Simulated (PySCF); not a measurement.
Homolysis of single bonds, series Ga SiH3-H. Gas-phase values, no solvent. Strings in code marks are SMILES.

The numbers are results of PBE-D3(BJ)/def2-TZVP // r2SCAN-D4/def2-TZVP (PySCF 2.14.0), not measurements. 

| species | dipole moment (D) |
|---|---|
| whole molecule (`[SiH3][Ga]([SiH3])[SiH3]`) | 0.03 |
| radical fragment (`[SiH3]`) | 0.01 |
| radical fragment (`[SiH3][Ga][SiH3]`) | ___ |
| whole molecule (`[SiH3][GaH][SiH3]`) | 0.18 |
| radical fragment (`[SiH3][GaH]`) | ___ |
| whole molecule (`[SiH3][GaH2]`) | 0.12 |
| radical fragment (`[GaH2]`) | 0.20 |
| whole molecule (`[GaH3]`) | 0.00 |

Some entries are withheld; supply them.


- radical fragment (`[SiH3][Ga][SiH3]`), dipole moment (D): 0.19
- radical fragment (`[SiH3][GaH]`), dipole moment (D): 0.24
